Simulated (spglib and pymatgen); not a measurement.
## Lu(CoGe)₆ structure problem

Space group P6/mmm (No. 191); a = 5.059 Å, b = 5.059 Å, c = 7.846 Å, α = 90.00°, β = 90.00°, γ = 120.00°

```tsv
atom	site	symmetry	x	y	z
Lu	1a	6/mmm	0.0000	0.0000	0.0000
Co	6i	2mm	0.5000	0.5000	0.2497
Ge	2c	-6m2	0.3333	0.6667	0.0000
Ge	2d	-6m2	0.3333	0.6667	0.5000
Ge	2e	6mm	0.0000	0.0000	0.3436
```

Question: List the spots of the zero-order Laue zone for the beam along [210].

Answer: one of each Friedel pair, out to 0.75 1/Å (kinematic intensities, thin crystal, no double diffraction; above 0.5 % of the strongest):

```
hkl      g (1/Å)  d (Å)  I (%)
-------  -------  -----  -----
001        0.127  7.846    2.1
002        0.255  3.923    0.9
003        0.382  2.615     22
1 -2 0     0.395  2.530     55
1 -2 1     0.415  2.408    0.5
1 -2 -1    0.415  2.408    0.5
1 -2 2     0.470  2.126     55
1 -2 -2    0.470  2.126     55
004        0.510  1.961    100
1 -2 3     0.550  1.818     12
1 -2 -3    0.550  1.818     12
005        0.637  1.569    1.4
1 -2 4     0.645  1.550    4.0
1 -2 -4    0.645  1.550    4.0
1 -2 5     0.750  1.333    0.9
1 -2 -5    0.750  1.333    0.9
```

The structure is the DFT-relaxed one (GGA, GGA+U or r2SCAN) of Materials Project entry mp-1104467. (spglib and pymatgen; tolerance 0.01 Å.)
